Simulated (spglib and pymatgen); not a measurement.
Simulated powder pattern, Cu Kα, λ = 1.54184 Å (kinematic, ideal powder, no thermal factors, no anomalous dispersion; the 14 strongest lines at most, above 1 %, up to 2θ = 90°):

| 2θ (°) | I/Imax (%) |
|---|---|
| 20.61 | 3.7 |
| 29.31 | 93 |
| 36.10 | 1.7 |
| 41.93 | 100 |
| 51.98 | 26 |
| 60.80 | 17 |
| 68.91 | 35 |
| 76.59 | 35 |

### Question
To which candidate does the pattern belong?
A. NiHg4, Im-3m (No. 229), a = b = c = 6.0942 Å, α = β = γ = 90.00°
B. HgTe, P3₂21 (No. 154), a = b = 4.6629 Å, c = 10.4080 Å, α = β = 90.00°, γ = 120.00°
C. HgS, F-43m (No. 216), a = b = c = 5.9393 Å, α = β = γ = 90.00°
D. NiO, Fm-3m (No. 225), a = b = c = 4.1863 Å, α = β = γ = 90.00°

### Answer
A, NiHg4, Im-3m (No. 229), a = b = c = 6.0942 Å, α = β = γ = 90.00°

Other candidates: HgS, DFT-relaxed, Materials Project mp-1123; HgTe, DFT-relaxed, Materials Project mp-1071269; NiO, DFT-relaxed, Materials Project mp-19009.

The structure is the DFT-relaxed one (GGA, GGA+U or r2SCAN) of Materials Project entry mp-570835. Worked out with spglib and pymatgen to 0.01 Å.
